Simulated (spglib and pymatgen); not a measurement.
Space group Pnma (No. 62); a = 12.919 Å, b = 3.877 Å, c = 13.083 Å, α = 90.00°, β = 90.00°, γ = 90.00°

```csv
atom,site,symmetry,x,y,z
Ca,4c,.m.,0.1307,0.7500,0.4171
Ho,4c,.m.,0.1072,0.2500,0.0836
Ho,4c,.m.,0.1466,0.2500,0.7023
S,4c,.m.,0.2174,0.2500,0.2625
S,4c,.m.,0.2425,0.7500,0.0259
S,4c,.m.,0.4700,0.2500,0.1178
S,4c,.m.,0.0340,0.2500,0.8824
```

Question: List all atoms of the conventional cell.

Answer: 28 atoms, in fractional coordinates:

```
atom       x       y       z
----  ------  ------  ------
Ca    0.1307  0.7500  0.4171
Ca    0.3693  0.2500  0.9171
Ca    0.6307  0.7500  0.0829
Ca    0.8693  0.2500  0.5829
Ho    0.1072  0.2500  0.0836
Ho    0.3928  0.7500  0.5836
Ho    0.6072  0.2500  0.4164
Ho    0.8928  0.7500  0.9164
Ho    0.1466  0.2500  0.7023
Ho    0.3534  0.7500  0.2023
Ho    0.6466  0.2500  0.7977
Ho    0.8534  0.7500  0.2977
S     0.2174  0.2500  0.2625
S     0.2826  0.7500  0.7625
S     0.7174  0.2500  0.2375
S     0.7826  0.7500  0.7375
S     0.2425  0.7500  0.0259
S     0.2575  0.2500  0.5259
S     0.7425  0.7500  0.4741
S     0.7575  0.2500  0.9741
S     0.0300  0.7500  0.6178
S     0.4700  0.2500  0.1178
S     0.5300  0.7500  0.8822
S     0.9700  0.2500  0.3822
S     0.0340  0.2500  0.8824
S     0.4660  0.7500  0.3824
S     0.5340  0.2500  0.6176
S     0.9660  0.7500  0.1176
```

Coordinates from mp-1194276 of the Materials Project (computed, not measured). Worked out with spglib and pymatgen to 0.01 Å.
